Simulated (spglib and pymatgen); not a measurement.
Space group I4/mmm (No. 139); a = 5.1945 Å, b = 5.1945 Å, c = 6.6175 Å, α = 90.00°, β = 90.00°, γ = 90.00°

| atom | site | symmetry | x | y | z |
|---|---|---|---|---|---|
| Na | 4d | -4m2 | 0.0000 | 0.5000 | 0.2500 |
| H | 8h | m.2m | 0.2239 | 0.2239 | 0.0000 |
| Pt | 2a | 4/mmm | 0.0000 | 0.0000 | 0.0000 |

Question: Which reflections appear in the electron diffraction pattern down [001]?

Answer: one of each Friedel pair, out to 0.82 1/Å (kinematic intensities, thin crystal, no double diffraction; above 0.5 % of the strongest):

```json
[
 {"hkl": "110", "g (1/Å)": "0.272", "d (Å)": "3.673", "I (%)": "18"},
 {"hkl": "1 -1 0", "g (1/Å)": "0.272", "d (Å)": "3.673", "I (%)": "18"},
 {"hkl": "200", "g (1/Å)": "0.385", "d (Å)": "2.597", "I (%)": "100"},
 {"hkl": "020", "g (1/Å)": "0.385", "d (Å)": "2.597", "I (%)": "100"},
 {"hkl": "220", "g (1/Å)": "0.544", "d (Å)": "1.837", "I (%)": "91"},
 {"hkl": "2 -2 0", "g (1/Å)": "0.544", "d (Å)": "1.837", "I (%)": "91"},
 {"hkl": "310", "g (1/Å)": "0.609", "d (Å)": "1.643", "I (%)": "9.7"},
 {"hkl": "3 -1 0", "g (1/Å)": "0.609", "d (Å)": "1.643", "I (%)": "9.7"},
 {"hkl": "130", "g (1/Å)": "0.609", "d (Å)": "1.643", "I (%)": "9.7"},
 {"hkl": "1 -3 0", "g (1/Å)": "0.609", "d (Å)": "1.643", "I (%)": "9.7"},
 {"hkl": "400", "g (1/Å)": "0.770", "d (Å)": "1.299", "I (%)": "45"},
 {"hkl": "040", "g (1/Å)": "0.770", "d (Å)": "1.299", "I (%)": "45"},
 {"hkl": "330", "g (1/Å)": "0.817", "d (Å)": "1.224", "I (%)": "6.2"},
 {"hkl": "3 -3 0", "g (1/Å)": "0.817", "d (Å)": "1.224", "I (%)": "6.2"}
]
```

The structure is the DFT-relaxed one (GGA, GGA+U or r2SCAN) of Materials Project entry mp-697096. (spglib and pymatgen; tolerance 0.01 Å.)
